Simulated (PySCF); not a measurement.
SMILES CO[SiH2]O (CH₆O₂Si) (B3LYP/def2-SVP optimised geometry):

```
10

C      1.042    -1.213    -0.395
O      0.188    -0.167     0.000
Si    -1.475    -0.167     0.000
O     -2.006     1.401     0.000
H      0.691    -1.719    -1.315
H      2.044    -0.800    -0.596
H      1.145    -1.979     0.396
H     -2.044    -0.767     1.233
H     -1.922    -0.928    -1.210
H     -1.671     1.979    -0.696
```

Level of theory: B3LYP/def2-TZVP run with PySCF.

Question: What are the frontier orbital energies and the dipole moment?

Answer: HOMO-2 -8.96 eV, HOMO-1 -8.61 eV, HOMO -7.92 eV, LUMO 0.22 eV, LUMO+1 0.68 eV; dipole moment 1.91 D.

Meta-Löwdin charges at B3LYP/def2-TZVP: C1 -0.10, O2 -0.63, Si3 1.10, O4 -0.75, H5 0.10, H6 0.12, H7 0.10, H8 -0.14, H9 -0.16, H10 0.35.
